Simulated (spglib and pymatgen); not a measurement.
Film: Tl(WO3)3, P6mm (No. 183), a = b = 7.4091 Å, c = 3.8178 Å, α = β = 90.00°, γ = 120.00°.

Substrate: Pt, Fm-3m (No. 225), a = b = c = 3.9432 Å, α = β = γ = 90.00°; face (110).

Problem. How well do low-index faces of Tl(WO3)3 match Pt (110)? Give a small common cell within about 3 % in length and 1 % in angle.

Solution. One answer among several that fit: lattice matching after Zur and McGill, cells up to 250 Å², about 3 % in length and 1 % in angle, strain as put on the film; geometry alone, chemistry at the interface ignored.

| film face | film meshes | substrate meshes | area (Å²) | side 1 (Å) | side 2 (Å) | angle (°) | strain 1 (%) | strain 2 (%) |
|---|---|---|---|---|---|---|---|---|
| (001) | none | – | – | – | – | – | – | – |
| (100) | 8 | 21 | 230.9 | 8.36 | 27.74 | 84.2 | +0.4 | +1.7 |
| (110) | none | – | – | – | – | – | – | – |
| (101) | 4 | 20 | 219.9 | 13.66 | 16.26 | 82.0 | +2.0 | -2.5 |

Pt: Structure: Materials Project mp-126, relaxed with DFT.

Structure: Materials Project mp-766046, relaxed with DFT. (spglib and pymatgen; tolerance 0.01 Å.)
